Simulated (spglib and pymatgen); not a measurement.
Space group P-1 (No. 2); a = 5.885 Å, b = 7.531 Å, c = 9.998 Å, α = 83.58°, β = 76.82°, γ = 79.55°

```tsv
atom	site	symmetry	x	y	z
Li	2i	1	0.4674	0.3255	0.1125
Li	2i	1	0.2094	0.1799	0.6441
Sr	2i	1	0.0025	0.1347	0.1263
Sr	2i	1	0.0238	0.3835	0.3717
Al	2i	1	0.4480	0.0457	0.8766
Al	2i	1	0.8244	0.0590	0.6023
Al	2i	1	0.1681	0.7085	0.1479
Al	2i	1	0.8211	0.5572	0.1000
Al	2i	1	0.4691	0.5618	0.3754
Al	2i	1	0.5642	0.2037	0.3670
N	2i	1	0.3488	0.8681	0.0290
N	2i	1	0.3737	0.3551	0.5039
N	2i	1	0.3863	0.0837	0.2798
N	2i	1	0.8492	0.0692	0.4077
N	2i	1	0.1692	0.2047	0.8560
N	2i	1	0.1620	0.4774	0.0884
N	2i	1	0.1980	0.7094	0.3327
N	2i	1	0.6592	0.4097	0.2389
```

Primitive lattice vectors (Å):
```
5.8849  0.0000  0.0000
1.3661  7.4058  0.0000
2.2797  0.7163  9.7087
```

Q: Compute the reciprocal basis b1, b2, b3 (a_i·b_j = 2π δ_ij).

A: rows in 1/Å:
```
 1.0677  -0.1969  -0.2362
 0.0000   0.8484  -0.0626
 0.0000   0.0000   0.6472
```

Zone volume 0.5862 Å⁻³.

Q: Reduce the Γ-centred 8×6×6 Monkhorst–Pack mesh by symmetry and time reversal: how many points are left?

A: 148 of 288.

Structure: Materials Project mp-1020627, relaxed with DFT. (spglib and pymatgen; tolerance 0.01 Å.)
